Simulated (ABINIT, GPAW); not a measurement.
An ABINIT input for a self-consistent single point of ZrBrN (P1, 6 atoms in the cell) (DFT, LDA (PW92), plane waves, PAW (JTH v2.0 LDA PAW)):

```
# ZrBrN, JTH v2.0 LDA PAW
pp_dirpath "./"
pseudos "Zr.LDA_PW-JTH.xml, Br.LDA_PW-JTH.xml, N.LDA_PW-JTH.xml"
acell 3*1.0 Angstrom
rprim
         3.6197400000    0.0000000000    0.0000000000
         0.0000000000    4.1192900000    0.0000000000
         0.0000000000    0.0000000000    9.0223900000
natom 6
ntypat 3
znucl 40 35 7
typat 1 1 2 2 3 3
xcart
         3.5999038248    2.0091878168    0.8511000935
         1.7836449837    0.0242667374    8.1179495368
         3.5509721795    4.0590453838    6.0398946273
         1.8428458314    2.1164376512    3.0188285373
         3.6154180304    4.1038220661    0.2881751366
         1.8960451502    2.1047512255    8.7512310909
      Angstrom
ecut 26 Ha
pawecutdg 52 Ha
ixc 7
occopt 1
nband 27
kptopt 1
ngkpt 5 4 2
nshiftk 1
shiftk 0 0 0
nstep 80
tolvrs 1.0e-11
prtwf 0
prtden 0
prtvol 1
enunit 2
```

Q: Give the GPAW input for the same structure, mesh, smearing and functional.

A: One input that does it (others would too):

```python
from ase import Atoms
from ase.units import GPa
from gpaw import GPAW, PW, FermiDirac

atoms = Atoms(['Zr', 'Zr', 'Br', 'Br', 'N', 'N'],
              cell=[[3.619740, 0.000000, 0.000000],
                    [0.000000, 4.119290, 0.000000],
                    [0.000000, 0.000000, 9.022390]],
              positions=[[-0.019836, 2.009188, 0.851100],
                         [1.783645, 0.024267, 8.117950],
                         [-0.068768, -0.060245, 6.039895],
                         [1.842846, 2.116438, 3.018829],
                         [-0.004322, -0.015468, 0.288175],
                         [1.896045, 2.104751, 8.751231]],
              pbc=True)

calc = GPAW(mode=PW(950),
            xc='LDA',
            kpts={'size': (5, 4, 2), 'gamma': True},
            occupations=FermiDirac(0.0),
            nbands=-6,
            convergence={'density': 1e-05, 'bands': -4},
            symmetry={'symmorphic': False, 'tolerance': 0.0005},
            maxiter=100,
            txt='-')

atoms.calc = calc

energy = atoms.get_potential_energy()
print('Energy (eV):', round(energy, 6))
forces = atoms.get_forces()
print('Forces (eV/Ang):')
print(forces.round(5))
stress = atoms.get_stress()
print('Stress (GPa, Voigt):', (stress / GPa).round(4))
```

Basis settings and potentials, where a program has them, do not carry over. This input uses DFT LDA (Perdew-Wang 92), plane waves, GPAW PAW datasets LDA (gpaw-data 1.0.1). LDA parametrisations can differ slightly between programs.

The starting cell comes from a database of computed structures (which also holds hypothetical and non-ambient phases and stackings), without a prior relaxation at this level. Its atoms were displaced at random from the sites of space group no. 59.
